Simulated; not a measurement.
**Mg5Al11 (Mg on 31 % of the Al sites, one arrangement): core-level shifts**

Aim: core-level shifts of both metals in Mg5Al11 (Mg on 31 % of the Al sites, one arrangement), site by site.

Main program and level: unnamed code; DFT, r2SCAN, plane-wave PAW, default files, scalar-relativistic.

## Step 1: The structure

The structure is monoclinic, space group Cm (No. 8). Conventional cell: a = 8.411 Å, b = 11.894 Å, c = 7.284 Å, α = 90.00°, β = 125.26°, γ = 90.00°. Mg has 8 Al at 2.97 Å and 4 Mg at 2.97 Å nearest. Nearest to Al lie 9 Al at 2.97 Å and 3 Mg at 2.97 Å. Al has 8 Al at 2.97 Å and 4 Mg at 2.97 Å nearest. Mg has 3 Mg at 2.97 Å and 9 Al at 2.97 Å nearest. Al has 8 Al at 2.97 Å and 4 Mg at 2.97 Å nearest. It derives from Al. How the cell was made: random alloy; site: Al; solute: Mg; fraction 0.3125; sites picked by the rule 'random', which a small cell need not show; lattice typed at the start. Farther neighbours are not listed.

## Step 2: Relaxation

Atoms near a foreign or missing neighbour move off the ideal sites, so they are relaxed first.

Input file input.yaml:

```yaml
crystal:
  lattice:
    - [-4.2052568114, 4.2052568114, 4.2052568114]
    - [4.2052568114, -4.2052568114, 4.2052568114]
    - [4.2052568114, 4.2052568114, -4.2052568114]
  atoms:
    - { symbol: Mg, position: [0.0, 0.25, 0.75] }
    - { symbol: Al, position: [0.0, 0.5, 0.5] }
    - { symbol: Al, position: [0.0, 0.75, 0.25] }
    - { symbol: Al, position: [0.25, 0.0, 0.75] }
    - { symbol: Mg, position: [0.0, 0.0, 0.0] }
    - { symbol: Al, position: [0.25, 0.25, 0.5] }
    - { symbol: Mg, position: [0.25, 0.5, 0.25] }
    - { symbol: Al, position: [0.5, 0.75, 0.75] }
    - { symbol: Al, position: [0.25, 0.75, 0.0] }
    - { symbol: Mg, position: [0.5, 0.0, 0.5] }
    - { symbol: Al, position: [0.5, 0.25, 0.25] }
    - { symbol: Al, position: [0.75, 0.5, 0.75] }
    - { symbol: Al, position: [0.5, 0.5, 0.0] }
    - { symbol: Al, position: [0.75, 0.75, 0.5] }
    - { symbol: Al, position: [0.75, 0.0, 0.25] }
    - { symbol: Mg, position: [0.75, 0.25, 0.0] }
kpoints:
  mp_grid: { grid: [4, 4, 4] }
scf:
  occupations: { method: fermi_dirac, width: 0.08 }
  n_extra_bands: 16
hamiltonian:
  xc: r2scan
  pseudopotentials: { kind: paw }
output:
  forces: true
relax:
  f_tol: 0.04
  max_steps: 35
```

Launch:

```
dft run input.yaml --threads 4 --pin off --max-ram 14336MiB --backend cpu --events-out ev --progress --plain --runs-dir out
```

Numbers of over 12 decimals in the logs are rounded to 6 here.

The program printed:

```text
scf.n_extra_bands = 16 over 42 filled bands (N_el = 83.0): the run solves 58 bands
Engine: dft, aarch64-unknown-linux-gnu
Pseudopotentials: kind: paw
Pseudopotential: Mg, paw, valence charge 10, recommended cutoff 500 eV (meta_gga), Mg.paw
Pseudopotential: Al, paw, valence charge 3, recommended cutoff 500 eV (meta_gga), Al.paw
Functional definition: r2SCAN
  parameter k0 = 0.174
  parameter k1 = 0.065
  parameter a1 = 4.9479
  exchange = r2scan_x(k0 = k0, k1 = k1, a1 = a1)
  correlation = r2scan_c
Crystal: 16 atoms, lattice volume = 297.466 Å³
Basis set: ecut = 500 eV, 7635 PW (Γ), exchange–correlation on 216×216×216 points (64 copies of the dense FFT grid, shifted against one another)
Bands: 58, of which v1, the nominal top of the filled ones, is band 42 counted from 1 (41 counted from 0)
Symmetry: 2 space group operations
Space group: Cm (ITA 8), of the structure as read, at distance tolerance 6.7e-5 Å
k-points: 24 of 64 (time reversal used)
Non-local potential: Mg, projectors of the file, l = 0: 3, l = 1: 2, l = 2: 1
Non-local potential: Al, projectors of the file, l = 0: 2, l = 1: 2, l = 2: 1
PAW form: soft (Blöchl's): semilocal exchange-correlation on the pseudo side does not see the compensation charge
PAW frozen core: Mg, regenerated for the run's functional (the file was generated under x = pbe(κ = 0.804, μ = 0.219515), c = pbe(β = 0.066725))
PAW frozen core: Al, regenerated for the run's functional (the file was generated under x = pbe(κ = 0.804, μ = 0.219515), c = pbe(β = 0.066725))
PAW one-centre angular grid: Mg, 302 points (default); XC on 224 Gauss nodes
PAW one-centre angular grid: Al, 302 points (default); XC on 160 Gauss nodes
Initial density: superposition of atomic densities (neutral atoms: chi_scale 0, normalization atom), corrected by the library's trained network
Initial wavefunctions: pseudopotential atomic-orbital guess
Functional: x = r2scan, c = r2scan; τ floored in thin density (d = 2e-4 eV/Å³)
SCF iter   1: F=—  HF=-15575.679604 eV  |F-HF|=—  |Δ(HF+E_count)|=         —  Δρ=5.46e-3  dr2=6.59e-2  dr2_τ=3.30e-2  ethr=1.77e-3  ⟨swp⟩=8.1  Hψ=6395  notcnv=0  defer=22
preconditioner: auto → Kerker (q_TF=auto, 2.205 Å⁻¹)  [metal: Δε(μ)=0.034 eV  Ē_g=6.584 eV  σ=0.080 eV  W_gap=0.11  n_scr=54 (ndim 8)  ℏωp=14.1 eV  f_vac=0.000  D(μ)=4.85/eV (n_scr^D=18)]
SCF iter   2: F=—  HF=-15575.789523 eV  |F-HF|=—  |Δ(HF+E_count)|=   1.10e-1  Δρ=3.25e-3  dr2=3.49e-2  dr2_τ=1.68e-4  ethr=7.93e-5  ⟨swp⟩=2.0  Hψ=2917  notcnv=0  defer=83
SCF iter   3: F=—  HF=-15575.786439 eV  |F-HF|=—  |Δ(HF+E_count)|=   3.08e-3  Δρ=8.74e-4  dr2=3.09e-3  dr2_τ=3.15e-5  ethr=4.20e-5  ⟨swp⟩=3.0  Hψ=2365  notcnv=0  defer=83
SCF iter   4: F=—  HF=-15575.786728 eV  |F-HF|=—  |Δ(HF+E_count)|=   2.90e-4  Δρ=2.48e-4  dr2=2.50e-4  dr2_τ=1.04e-6  ethr=3.72e-6  ⟨swp⟩=2.6  Hψ=1792  notcnv=0  defer=83
iter 5 did not close the SCF: its close was put off for the readings that it lacked (scf_convergence_deferred on its scf_iter line)
SCF iter   5: F=-15575.786785 eV  HF=-15575.786783 eV  |F-HF|=2.04e-6  |Δ(HF+E_count)|=   5.43e-5  Δρ=4.74e-5  dr2=7.52e-6  dr2_τ=2.27e-8  ethr=3.01e-7  ⟨swp⟩=2.0  Hψ=1826  notcnv=0  defer=83
SCF iter   6: F=-15575.786787 eV  HF=-15575.786787 eV  |F-HF|=1.73e-7  |Δ(HF+E_count)|=   4.48e-6  Δρ=1.42e-5  dr2=5.18e-7  dr2_τ=3.68e-9  ethr=9.06e-9  ⟨swp⟩=2.0  Hψ=4658  notcnv=0
SCF 1 converged in 6 iterations: F = -15575.786787 eV  dr2 = 5.18e-7
  greatest PAW one-centre occupation: 1.000 electrons in one spin orbital (limit 2), on the Mg atom at site 15 (counted from 0), in its partial waves of l = 0
relax step   1: F+E_penalty+E_count = -15575.78678745 eV  Δ(F+E_penalty+E_count) = +0.000e0 eV  max|allowed force component| = 4.275e-1 eV/Å  Δτ_max = 0.0000 Å  (6 SCF iters, dr2 threshold 4.00e-5 eV, accepted)
Initial density: handed on by an earlier stage of this run
Initial wavefunctions: those handed on with the density
iter 1 solved again at ethr=4.30e-4 eV; its pass at ethr=3.10e-3 eV (dr2=3.57e-1 eV) is discarded
SCF iter   1: F=—  HF=-15575.495707 eV  |F-HF|=—  |Δ(HF+E_count)|=         —  Δρ=4.53e-3  dr2=3.49e-1  dr2_τ=2.49e-1  ethr=4.30e-4  ⟨swp⟩=1.0  Hψ=5476  notcnv=0  defer=69
preconditioner: auto → Kerker (q_TF=auto, 2.205 Å⁻¹)  [metal: Δε(μ)=0.034 eV  Ē_g=6.620 eV  σ=0.080 eV  W_gap=0.10  n_scr=54 (ndim 8)  ℏωp=14.1 eV  f_vac=0.000  D(μ)=5.74/eV (n_scr^D=42)]
SCF iter   2: F=—  HF=-15575.923238 eV  |F-HF|=—  |Δ(HF+E_count)|=   4.28e-1  Δρ=2.88e-3  dr2=1.39e-1  dr2_τ=1.95e-4  ethr=4.21e-4  ⟨swp⟩=2.0  Hψ=2555  notcnv=0  defer=69
SCF iter   3: F=—  HF=-15575.891191 eV  |F-HF|=—  |Δ(HF+E_count)|=   3.20e-2  Δρ=5.98e-4  dr2=1.15e-3  dr2_τ=9.09e-5  ethr=1.67e-4  ⟨swp⟩=2.0  Hψ=1803  notcnv=0  defer=69
SCF iter   4: F=—  HF=-15575.891607 eV  |F-HF|=—  |Δ(HF+E_count)|=   4.16e-4  Δρ=2.85e-4  dr2=2.56e-4  dr2_τ=3.74e-6  ethr=1.39e-6  ⟨swp⟩=2.0  Hψ=2064  notcnv=0  defer=76
SCF iter   5: F=—  HF=-15575.891618 eV  |F-HF|=—  |Δ(HF+E_count)|=   1.06e-5  Δρ=6.13e-5  dr2=1.55e-5  dr2_τ=2.83e-7  ethr=3.08e-7  ⟨swp⟩=2.0  Hψ=1645  notcnv=0  defer=76
SCF iter   6: F=-15575.891618 eV  HF=-15575.891618 eV  |F-HF|=3.31e-8  |Δ(HF+E_count)|=   9.55e-8  Δρ=1.44e-5  dr2=7.66e-7  dr2_τ=9.35e-9  ethr=1.38e-8  ⟨swp⟩=4.0  Hψ=4022  notcnv=0
SCF 2 converged in 6 iterations: F = -15575.891618 eV  dr2 = 7.66e-7
relax step   2: F+E_penalty+E_count = -15575.89161768 eV  Δ(F+E_penalty+E_count) = -1.048e-1 eV  max|allowed force component| = 3.009e-1 eV/Å  Δτ_max = 0.1236 Å  (6 SCF iters, dr2 threshold 1.14e-5 eV, accepted)
SCF iter   1: F=—  HF=-15575.855312 eV  |F-HF|=—  |Δ(HF+E_count)|=         —  Δρ=1.49e-3  dr2=2.98e-2  dr2_τ=4.73e-2  ethr=4.91e-4  ⟨swp⟩=3.8  Hψ=3322  notcnv=0  defer=68
preconditioner: auto → Kerker (q_TF=auto, 2.205 Å⁻¹)  [metal: Δε(μ)=0.002 eV  Ē_g=6.597 eV  σ=0.080 eV  W_gap=0.01  n_scr=54 (ndim 8)  ℏωp=14.1 eV  f_vac=0.000  D(μ)=5.05/eV (n_scr^D=18)]
SCF iter   2: F=—  HF=-15575.939076 eV  |F-HF|=—  |Δ(HF+E_count)|=   8.38e-2  Δρ=1.01e-3  dr2=1.50e-2  dr2_τ=2.50e-5  ethr=3.60e-5  ⟨swp⟩=2.0  Hψ=2846  notcnv=0  defer=78
SCF iter   3: F=—  HF=-15575.935496 eV  |F-HF|=—  |Δ(HF+E_count)|=   3.58e-3  Δρ=3.11e-4  dr2=1.30e-4  dr2_τ=2.99e-5  ethr=1.81e-5  ⟨swp⟩=2.0  Hψ=1612  notcnv=0  defer=78
SCF iter   4: F=—  HF=-15575.935572 eV  |F-HF|=—  |Δ(HF+E_count)|=   7.53e-5  Δρ=1.28e-4  dr2=2.65e-5  dr2_τ=8.17e-7  ethr=1.57e-7  ⟨swp⟩=2.0  Hψ=1990  notcnv=0  defer=78
SCF iter   5: F=-15575.935577 eV  HF=-15575.935577 eV  |F-HF|=6.93e-8  |Δ(HF+E_count)|=   5.39e-6  Δρ=2.21e-5  dr2=1.92e-6  dr2_τ=3.07e-8  ethr=6.82e-9  ⟨swp⟩=4.0  Hψ=4181  notcnv=0
SCF 3 converged in 5 iterations: F = -15575.935577 eV  dr2 = 1.92e-6
relax step   3: F+E_penalty+E_count = -15575.93557686 eV  Δ(F+E_penalty+E_count) = -4.396e-2 eV  max|allowed force component| = 1.658e-2 eV/Å  Δτ_max = 0.0577 Å  (5 SCF iters, dr2 threshold 5.66e-6 eV, accepted)
iter 1 solved again at ethr=2.31e-9 eV; its pass at ethr=3.10e-3 eV (dr2=1.92e-6 eV) is discarded
SCF iter   1: F=—  HF=-15575.935577 eV  |F-HF|=—  |Δ(HF+E_count)|=         —  Δρ=2.21e-5  dr2=1.92e-6  dr2_τ=3.07e-8  ethr=2.31e-9  ⟨swp⟩=1.0  Hψ=3409  notcnv=0  defer=78
preconditioner: auto → Kerker (q_TF=auto, 2.205 Å⁻¹)  [metal: Δε(μ)=0.025 eV  Ē_g=6.597 eV  σ=0.080 eV  W_gap=0.08  n_scr=54 (ndim 8)  ℏωp=14.1 eV  f_vac=0.000  D(μ)=5.14/eV (n_scr^D=18)]
SCF iter   2: F=—  HF=-15575.935577 eV  |F-HF|=—  |Δ(HF+E_count)|=   2.34e-7  Δρ=1.48e-5  dr2=8.90e-7  dr2_τ=5.97e-9  ethr=2.31e-9  ⟨swp⟩=1.0  Hψ=1308  notcnv=0  defer=78
SCF iter   3: F=-15575.935577 eV  HF=-15575.935577 eV  |F-HF|=2.53e-9  |Δ(HF+E_count)|=   9.98e-8  Δρ=1.66e-6  dr2=1.06e-8  dr2_τ=2.51e-10  ethr=1.20e-10  ⟨swp⟩=2.3  Hψ=4827  notcnv=0
SCF 4 converged in 3 iterations: F = -15575.935577 eV  dr2 = 1.06e-8
relax step   4: F+E_penalty+E_count = -15575.93557726 eV  Δ(F+E_penalty+E_count) = -4.007e-7 eV  max|allowed force component| = 1.647e-2 eV/Å  Δτ_max = 0.0000 Å  (3 SCF iters, accepted)
iter 1 solved again at ethr=1.27e-11 eV; its pass at ethr=3.10e-3 eV (dr2=1.05e-8 eV) is discarded
SCF iter   1: F=—  HF=-15575.935577 eV  |F-HF|=—  |Δ(HF+E_count)|=         —  Δρ=1.66e-6  dr2=1.06e-8  dr2_τ=2.51e-10  ethr=1.27e-11  ⟨swp⟩=1.0  Hψ=4266  notcnv=0  defer=38
SCF iter   2: F=-15575.935577 eV  HF=-15575.935577 eV  |F-HF|=4.00e-10  |Δ(HF+E_count)|=  8.48e-10  Δρ=1.04e-6  dr2=5.08e-9  dr2_τ=1.85e-11  ethr=1.27e-11  ⟨swp⟩=3.0  Hψ=2949  notcnv=0
SCF 5 converged in 2 iterations: F = -15575.935577 eV  dr2 = 5.08e-9
SCF converged after 2 iterations
Free energy (F): -15575.935577 eV
Harris-Foulkes:  -15575.935577 eV  (|F-HF|=4.00e-10)
Internal energy: -15575.824637 eV  (E = F + TS)
E sigma→0 (E₀):  -15575.880107 eV
Entropy (-TS):   -0.110940 eV (-6.934 meV/atom)
Fermi energy:    6.920832 eV
--- Per-component energies (eV) ---
  E_band       = -1701.064915
  E_kinetic    = 614.489267
  E_local      = -9209.885567  (includes V_loc(G=0)·N_el)
  E_nonlocal   = 584.918323
  E_hartree    = 3531.075318
  E_xc         = -531.389771
  E_vxc        = -528.461980  (∫ρ·V_xc dr)
  E_paw        = -6682.751338  (= ΣΔE_a)
  E_vpaw       = -250.130483  (= ΣTr[D̂ρ^β])
  E_aug_tail   = -0.000015  (compensation charges beyond the density's cutoff)
  E_vtau       = 25.853893  (kinetic-family band-sum trace: ∫τ·v_τ [+ j·A + Jᵃ·Aᵃ] dr)
  E_ewald      = -3881.488626
  E_core_change = -0.792229  (= ΣΔE_core)
  E_smearing   = -0.110940  (= −TS)
  E_closure    = -0.000000  (closes the sum)
  Σ components = -15575.935577   (vs F -15575.935577, Δ=0.00e0)
--- Forces (eV/Å), atoms counted from 1 ---
  atom   1  Mg     0.00508928     0.00269852    -0.01137313
  atom   2  Al    -0.00463633    -0.00502730     0.00413792
  atom   3  Al     0.00767622     0.00188190    -0.01646655
  atom   4  Al    -0.00253665    -0.00117491    -0.00237187
  atom   5  Mg     0.01339990     0.00939050     0.01339990
  atom   6  Al     0.00005822    -0.00113069     0.01639378
  atom   7  Mg    -0.00414981    -0.00723700    -0.00414981
  atom   8  Al     0.00170689     0.00653441     0.00449405
  atom   9  Al    -0.01646655     0.00188190     0.00767622
  atom  10  Mg     0.00306925    -0.00690821     0.00306925
  atom  11  Al     0.01639378    -0.00113069     0.00005822
  atom  12  Al    -0.01448996    -0.00280926    -0.01448996
  atom  13  Al     0.00413792    -0.00502730    -0.00463633
  atom  14  Al     0.00449405     0.00653441     0.00170689
  atom  15  Al    -0.00237187    -0.00117491    -0.00253665
  atom  16  Mg    -0.01137313     0.00269852     0.00508928
  max |Σ_I F_I| component: 1.19e-6 eV/Å
--- Relaxed structure (4 steps of the walk, 4 accepted, 0 SCFs on fresh bases) ---
  F+E_penalty+E_count = -15575.93557726 eV   max|allowed force component| = 1.647e-2 eV/Å
  atoms:
    - { symbol: Mg, position: [0.00412835, 0.252218, 0.743715] }
    - { symbol: Al, position: [-0.000196129, 0.504291, 0.505133] }
    - { symbol: Al, position: [-0.00878401, 0.750651, 0.251942] }
    - { symbol: Al, position: [0.246878, -0.00534423, 0.747437] }
    - { symbol: Mg, position: [0.000330118, -0.00860149, 0.000330118] }
    - { symbol: Al, position: [0.252354, 0.255077, 0.507742] }
    - { symbol: Mg, position: [0.256797, 0.504460, 0.256797] }
    - { symbol: Al, position: [0.495693, 0.741680, 0.753725] }
    - { symbol: Al, position: [0.251942, 0.750651, -0.00878401] }
    - { symbol: Mg, position: [0.494898, 0.000840998, 0.494898] }
    - { symbol: Al, position: [0.507742, 0.255077, 0.252354] }
    - { symbol: Al, position: [0.748207, 0.506155, 0.748207] }
    - { symbol: Al, position: [0.505133, 0.504291, -0.000196129] }
    - { symbol: Al, position: [0.753725, 0.741680, 0.495693] }
    - { symbol: Al, position: [0.747437, -0.00534423, 0.246878] }
    - { symbol: Mg, position: [0.743715, 0.252218, 0.00412835] }
```

It took 62 s on 4 threads of Arm Neoverse V1, shared host; peak memory 1.4 GiB; 4 min of CPU time.

The steps of the relaxation:

```tsv
step	energy less that of the first step (eV)	largest force component (eV/Å)
1	0.0000	0.4275
2	-0.1048	0.3009
3	-0.1488	0.0166
4	-0.1488	0.0165
```

Forces are held to the 2 operations that the run works with; a distortion that breaks them can't arise in this run.

The atoms that moved most (Å):

```tsv
atom	dx	dy	dz	length
Al8	-0.001	0.033	-0.069	0.076
Al14	-0.069	0.033	-0.001	0.076
Al9	-0.042	-0.032	0.048	0.071
Al3	0.048	-0.032	-0.042	0.071
Mg1	-0.034	-0.018	0.053	0.066
Mg16	0.053	-0.018	-0.034	0.066
Mg5	-0.036	0.039	-0.036	0.064
Al12	0.026	-0.041	0.026	0.055
```

The relaxed structure:

```cif
data_structure
_symmetry_space_group_name_H-M 'P 1'
_symmetry_Int_Tables_number 1
_cell_length_a 7.2837
_cell_length_b 7.2837
_cell_length_c 7.2837
_cell_angle_alpha 109.471
_cell_angle_beta 109.471
_cell_angle_gamma 109.471
_cell_volume 297.47
loop_
_atom_site_label
_atom_site_type_symbol
_atom_site_fract_x
_atom_site_fract_y
_atom_site_fract_z
_atom_site_occupancy
Mg1 Mg 0.00413 0.25222 0.74372 1
Al2 Al 0.99980 0.50429 0.50513 1
Al3 Al 0.99122 0.75065 0.25194 1
Al4 Al 0.24688 0.99466 0.74744 1
Mg5 Mg 0.00033 0.99140 0.00033 1
Al6 Al 0.25235 0.25508 0.50774 1
Mg7 Mg 0.25680 0.50446 0.25680 1
Al8 Al 0.49569 0.74168 0.75372 1
Al9 Al 0.25194 0.75065 0.99122 1
Mg10 Mg 0.49490 0.00084 0.49490 1
Al11 Al 0.50774 0.25508 0.25235 1
Al12 Al 0.74821 0.50615 0.74821 1
Al13 Al 0.50513 0.50429 0.99980 1
Al14 Al 0.75372 0.74168 0.49569 1
Al15 Al 0.74744 0.99466 0.24688 1
Mg16 Mg 0.74372 0.25222 0.00413 1
```

This step gave:

```yaml
free_energy: -15575.9356 eV
energy_at_zero_smearing: -15575.8801 eV
smearing_term_ts: 0.1109 eV
fermi_energy: 6.921 eV
symmetry_operations: 2
```

The relaxation ends 9.3 meV an atom lower, with a largest force component of 0.016 eV/Å.

(Part 1 of 3 ends here.)

[Logs are printed without paths, hosts, clocks, repeated set-up lines and the standing remarks that a program may print on its own settings, such as how far it seeks lower states.]

[Hosts, paths, dates, database ids (printed as entryN), source tags and the programs' standing remarks are cut or masked in the printed files.]

[Maps of the electrostatic potential energy from the program leave out the sawtooth potential of an applied field or a dipole correction, so their vacuum need not be flat; work functions include it.]
